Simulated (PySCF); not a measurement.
Gas-phase reaction: 2 (CH₃)₂SiCl₂ → H₂CSiH₂ + CH₃SiHCl₂ + 2 CHCl + H₂

Computed with PySCF (xtb for GFN2) and rigid-rotor harmonic-oscillator thermochemistry at 1 bar. † marks an energy on the PBE0/def2-TZVP geometry and frequencies; other levels use their own. MP2 freezes the core. All species are closed-shell singlets. H₂CSiH₂: computed as isolated molecules; such fragments, hydroxides, amides, oligomers or adducts are transient or little studied in the gas. MP2 isn't extrapolated to the basis-set limit; its ΔH°(298 K) is 1443.9 kJ in def2-SVP and 1439.8 kJ in def2-TZVPP. The harmonic model lacks anharmonicity and excited electronic states, which grow with temperature; levels with a mode under 35 cm⁻¹ are left out. Internal rotation in (CH₃)₂SiCl₂, CH₃SiHCl₂ is treated as a harmonic vibration of one conformer, which makes the entropy rough.

| level | ΔE electronic, kJ | ΔH°(298 K), kJ | ΔS°(298 K), J/K | ΔG°(2500 K), kJ |
|---|---|---|---|---|
| BLYP/def2-TZVP† | 1316 | 1242 | 455 | 133 |
| GFN2-xTB | 1231 | 1147 | 438 | 68 |
| M06-2X/def2-TZVP† | 1467 | 1393 | 455 | 285 |
| MP2/def2-SVP† | 1518 | 1444 | 455 | 336 |
| PBE/def2-TZVP† | 1418 | 1344 | 455 | 236 |
| r2SCAN/def2-TZVP† | 1477 | 1403 | 455 | 294 |
| LDA/def2-TZVP† | 1563 | 1488 | 455 | 380 |
ΔH° is lowest at GFN2-xTB and highest at LDA/def2-TZVP†. No reference value is set beside these.
